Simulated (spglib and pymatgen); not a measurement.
Total pair distribution g(r) of the ideal crystal, all pairs weighted alike, broadened by a Gaussian of σ = 0.08 Å:

(r (Å), g(r)): (2.2, 0.00); (2.3, 0.10); (2.4, 0.92); (2.5, 3.31); (2.6, 4.69); (2.7, 2.58); (2.8, 1.11); (2.9, 0.95); (3.0, 0.40); (3.1, 0.19); (3.2, 1.20); (3.3, 2.38); (3.4, 1.43); (3.5, 0.53); (3.6, 0.49); (3.7, 0.40); (3.8, 0.13); (3.9, 0.03); (4.0, 0.27); (4.1, 1.17); (4.2, 1.86); (4.3, 1.57); (4.4, 1.00); (4.5, 0.24); (4.6, 0.17); (4.7, 1.02); (4.8, 2.38); (4.9, 2.02); (5.0, 0.90); (5.1, 0.39); (5.2, 0.66); (5.3, 1.37); (5.4, 1.12); (5.5, 0.79); (5.6, 0.67); (5.7, 1.29); (5.8, 1.68); (5.9, 1.23); (6.0, 0.52)

To which candidate does the pair distribution belong?
A. VGe2, P6₂22 (No. 180), a = b = 4.7742 Å, c = 6.5840 Å, α = β = 90.00°, γ = 120.00°
B. V3Si, Pm-3n (No. 223), a = b = c = 4.6837 Å, α = β = γ = 90.00°
C. VAs, Pnma (No. 62), a = 5.8433 Å, b = 3.3617 Å, c = 6.1883 Å, α = β = γ = 90.00°
D. VAs2, C2/m (No. 12), a = 9.0401 Å, b = 3.2865 Å, c = 7.4742 Å, α = γ = 90.00°, β = 119.96°

D, VAs2, C2/m (No. 12), a = 9.0401 Å, b = 3.2865 Å, c = 7.4742 Å, α = γ = 90.00°, β = 119.96°

Other candidates: VGe2, DFT-relaxed, Materials Project mp-1084800; VAs, DFT-relaxed, Materials Project mp-19940; V3Si, DFT-relaxed, Materials Project mp-2567.

Structure: Materials Project mp-1072660, relaxed with DFT. By spglib and pymatgen, symprec 0.01 Å.
